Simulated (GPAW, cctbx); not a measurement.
# How far are the atoms of Cr3PtN from free atoms?

Aim: compute the bonding part of the density of Cr3PtN, find which reflections carry it, and see how it biases an ordinary refinement.

The structure was built from the perovskite structure type, with a starting volume within about 10 % of a database entry's, and then relaxed; it need not be the stable form. All numbers below are calculated.

### 1. Find the equilibrium geometry

The density hangs on the geometry, so cell and atoms are relaxed first, with the symmetry held. The cutoff is set higher than for the density because stress converges slowly with plane waves.

Settings: GPAW 26.7.0, PBE, 900 eV, 5×5×5 k-points, Fermi–Dirac width 0.1 eV, spin-polarised, BFGS to 0.03 eV/Å.

```text
cell
1.0
     3.843864554    0.000000000    0.000000000
     0.000000000    3.843864554    0.000000000
     0.000000000    0.000000000    3.843864554
Pt N Cr
1 1 3
Direct
0.000000000 0.000000000 0.000000000
0.500000000 0.500000000 0.500000000
0.000000000 0.500000000 0.500000000
0.500000000 0.000000000 0.500000000
0.500000000 0.500000000 0.000000000
```

```console
$ OMP_NUM_THREADS=1 mpirun -n 4 gpaw python run.py > gpaw.log
```

```text
BFGS:    0      -44.671387        0.042967
BFGS:    1      -44.671458        0.036381
BFGS:    2      -44.671716        0.003523
cell  3.8469 3.8469 3.8469  90.00 90.00 90.00
volume 56.931 A^3, largest force 0.000 eV/A, largest stress 0.05 GPa
```

After 2 steps the volume has changed by +0.2 % and the energy by 0.000 eV; the largest stress left is 0.05 GPa. It took 58 s on 4 cores of Arm Neoverse V1 (shared host), peak memory 1 GiB.

Relaxed structure: Pm-3m (no. 221), a = 3.8469 Å, b = 3.8469 Å, c = 3.8469 Å, α = 90.00°, β = 90.00°, γ = 90.00°.

| atom | mult. | x | y | z |
| --- | --- | --- | --- | --- |
| Pt1 | 1 | 0 | 0 | 0 |
| Cr1 | 3 | 0 | 1/2 | 1/2 |
| N1 | 1 | 1/2 | 1/2 | 1/2 |

### 2. Density and charge transfer

X-rays see the whole electron density, so the PAW density is rebuilt with its core regions. Subtracting spherical free atoms from the same code cancels the cores and leaves the deformation density Δρ, the part due to bonding.

Settings: PBE, 550 eV, 6×6×6 k-points, Fermi–Dirac width 0.1 eV, spin-polarised; primitive cell of 5 atoms.

```console
$ OMP_NUM_THREADS=1 mpirun -n 4 gpaw python run.py > gpaw.log
```

```text
|iter:   1|       0s |  -49.874313 | +0.17 |       |  +8.9678|
|iter:   2|       1s |  -45.213125 | -1.04 | -0.55 |  +8.7702|
|iter:   3|       3s |  -43.949308 | -1.54 | -0.76 |  +8.3665|
...
|iter:  26|      32s |  -44.119468c| -5.58 | -4.30c|  -0.0012|
|iter:  27|      34s |  -44.119472c| -7.05 | -4.70c|  +0.0002|
|iter:  28|      35s |  -44.119472c| -7.81c| -5.12c|  +0.0006|
```

```text
grid (42, 42, 42)  electrons 157.000  moved by bonding 1.537 e
deformation density beyond 0.5 A of the nuclei: max 0.173, min -0.377 e/A^3
atom        x       y       z   Voronoi charge  moment
Pt1    0.0000  0.0000  0.0000      0.030       0.00
Cr2    0.0000  0.5000  0.5000      0.173       0.00
Cr3    0.5000  0.0000  0.5000      0.173       0.00
Cr4    0.5000  0.5000  0.0000      0.173       0.00
N 5    0.5000  0.5000  0.5000     -0.550       0.00
mean inner potential of superposed free atoms 28.718 V
total magnetic moment 0.001 muB
```

Deformation density in a plane through the shortest contact of the Cr atom at the origin, in 0.01 e/Å³ (clipped at ±99); x from -1.6 to 3.5 Å, y from 2.4 down to -2.4 Å:

```text
  3   3  -2 -14   .   . -19  -5   1   3   3   3   3  -1 -10 -13
  4   5   2  -5 -12 -12  -8   0   4   4   4   4   5   3  -3 -10
  3   4   5   4   2   2   3   4   4   4   3   3   4   5   4   3
  3   3   4   4   4   4   4   4   3   3   4   3   3   4   4   4
  9   6   2  -2  -7  -8  -4   0   4   9  10  10   7   3  -1  -5
 15  10   0 -12 -26   . -14  -5   8  13   .  15  11   4 -10 -18
  .  13   0 -32   .   .   . -11  10   .   .   .  16   6 -22   .
 15  10   0 -12 -26   . -14  -5   8  13   .  15  11   4 -10 -18
  9   6   2  -2  -7  -8  -4   0   4   9  10  10   7   3  -1  -5
  3   3   4   4   4   4   4   4   3   3   4   3   3   4   4   4
  3   4   5   4   2   2   3   4   4   4   3   3   4   5   4   3
  4   5   2  -5 -12 -12  -8   0   4   4   4   4   5   3  -3 -10
  3   3  -2 -14   .   . -19  -5   1   3   3   3   3  -1 -10 -13
```

Atoms in or within 0.15 Å of the plane: Cr (0.0, 0.0), N (1.9, 0.0) Å. Dots mark points within about 0.45 Å of a nucleus; large values next to them are atomic features.

N gains most (-0.55 e) and Cr loses most (+0.17 e), as electronegativity suggests. Such charges fall far short of formal ones, since overlapping free atoms already put density on their neighbours. Along the shortest contact from the Cr atom at the map's origin, Cr–N at 1.92 Å, Δρ is +0.03 e/Å³ at the midpoint; the highest value on the line, +0.17, lies at the edge of the range, 0.5 Å from N, and is an atomic rather than a bond feature: little sits at the middle, as in a polar contact, whose build-up shifts to the more electronegative atom. At the midpoints of other shortest contacts it is +0.05 (Pt–Cr, 2.72 Å), +0.03 (Cr–Cr, 2.72 Å) and +0.04 (Pt–N, 3.33 Å) e/Å³. Point values carry grid noise of about 0.01 e/Å³. The moments given at the start die out. The run needed 28 iterations, 44 s.

### 3. From the density to structure factors

The Fourier components of Δρ, added to those of the free atoms, give the static X-ray structure factors; the Mott–Bethe relation turns them into the Fourier components V of the potential that fast electrons feel.

```text
static structure factors of the conventional cell: F in electrons, V (Mott-Bethe) in volts
   h  k  l      d  |F| table  |F| free   |F| DFT   change   |V| free  |V| DFT  change %
   0  1  0  3.8469    45.473    45.522    45.360   -0.161     1.761    1.954     10.9
   0  1  1  2.7202    53.586    53.638    53.873    0.235     4.386    4.246     -3.2
   1  1  1  2.2210   112.296   111.958   110.742   -1.216    12.329   12.812      3.9
   0  2  0  1.9235   113.959   113.681   112.958   -0.723    12.903   13.119      1.7
   0  2  1  1.7204    40.714    40.686    40.657   -0.029     1.505    1.511      0.5
   1  2  1  1.5705    45.925    45.874    46.031    0.156     3.004    2.973     -1.0
   0  2  2  1.3601    95.696    95.670    95.473   -0.196     9.134    9.164      0.3
   1  2  2  1.2823    37.603    37.544    37.598    0.054     1.252    1.245     -0.6
   0  3  0  1.2823    37.603    37.544    37.652    0.107     1.252    1.238     -1.1
   0  3  1  1.2165    41.594    41.560    41.590    0.029     2.316    2.313     -0.2
   1  3  1  1.1599    82.383    82.443    82.454    0.011     6.559    6.558     -0.0
   2  2  2  1.1105    84.422    84.526    84.493   -0.033     7.196    7.199      0.0
   0  3  2  1.0669    35.121    35.087    35.206    0.119     1.092    1.081     -1.0
   1  3  2  1.0281    38.541    38.533    38.574    0.041     1.912    1.909     -0.2
```

The largest X-ray change is -1.22 e on 111, 1.1 % of |F|. For electrons V goes as (Z − F)/g², so a change of F counts against Z − F, which is small at low angle and wherever the atoms' terms cancel: |V| of 010 moves by +10.9 % (1.76 to 1.95 V) against -0.4 % in |F|. The tabulated Hartree–Fock atoms differ from the free DFT atoms by up to 0.34 e, so the choice of reference atom matters too.

### 4. Which functional?

The same geometry is run with other functionals, to see whether the bonding signal is larger than the spread between approximations. Free atoms are LDA for LDA and PBE otherwise. Any other changed setting is in the row's label.

```
 run  ΔF 111 (e)  ΔF 020 (e)  ΔF 011 (e)  q(N) (e)  moved (e)  time
 PBE      -1.216      -0.723      +0.235    -0.550      1.537  44 s
 LDA      -1.201      -0.729      +0.236    -0.545      1.529  39 s
RPBE      -1.205      -0.709      +0.239    -0.549      1.511  48 s
```

At the base's settings ΔF(111) spans -1.216 to -1.201 e, a spread of 1 % of the PBE value; over the three listed reflections the spread is at most 3 %, so sign and size hold across the functionals. The magnetic state differs between the runs (cell moments PBE 0.00, LDA 0.00, RPBE 0.61 μB), and that enters the spread. Times are from shared hosts.

### 5. Refining ordinary atoms against data with bonding

Routine crystallography fits spherical atoms. To see the bias, intensities are simulated from tabulated atoms plus the DFT change ΔF, so that bonding alone can misfit (2600 reflections of the full sphere, merged to the counts below, to 0.45 Å, 0.5 % proportional noise plus counting noise, assumed isotropic U as listed, Δρ smeared by the mean U) and refined with cctbx over different ranges.

```csv
range,data,R1,GooF,U Pt1 (true 0.0047),U Cr1 (true 0.0073),U N1 (true 0.0103),largest shift (Å),"Δρ max, min (e/Å³)"
all data,95,0.0024,1.71,0.0047,0.0073,0.0104,0.0000,"0.21, -0.44"
"low resolution, d > 0.84",21,0.0028,2.68,0.0045,0.0073,0.0111,0.0000,"0.17, -0.17"
"high order, d < 0.75",67,0.0019,1.15,0.0047,0.0073,0.0104,0.0000,"0.20, -0.19"
"occupancies free, d > 0.7",33,0.0021,1.74,0.0046,0.0068,0.0117,0.0000,"0.12, -0.13"
```

With all data GooF is 1.71, so the misfit of spherical atoms stands above the noise; the top residual peak lies 0.61 Å from N and 1.55 Å from Cr. No U is off by more than 3 s.u. at low resolution. Symmetry fixes every coordinate, so the shifts are zero by construction. With Pt1 held at 1 and the scale free, the other occupancies refine to Cr1 0.989(0.002) and N1 1.033(0.015), on sites that are all full: they absorb part of the misfit, and only ratios to the fixed site mean anything.

### 6. Answer

Bonding moves 1.54 e in the primitive cell of Cr3PtN and changes the structure factors of the conventional cell in the table above by at most 1.22 e (111, 1.1 %). The shortest bond, Cr–N, has Δρ = +0.03 e/Å³ at its midpoint, low for a shared bond; with the charge transfer this is a polar contact. At the base's settings ΔF(111) spans -1.216 to -1.201 e, a spread of 1 % of the PBE value; over the three listed reflections the spread is at most 3 %, so sign and size hold across the functionals. With all data GooF is 1.71, so the misfit of spherical atoms stands above the noise. Limits: static density, frozen cores, no spin–orbit coupling; no Hubbard U on Cr.

[Outputs are excerpts: Python notices, other lines and further rows are left out; steps that failed or that the build refused (PBEsol, TPSS) are not shown.]

[Logs are printed without paths, hosts, clocks, repeated set-up lines and the standing remarks that a program may print on its own settings, such as how far it seeks lower states.]
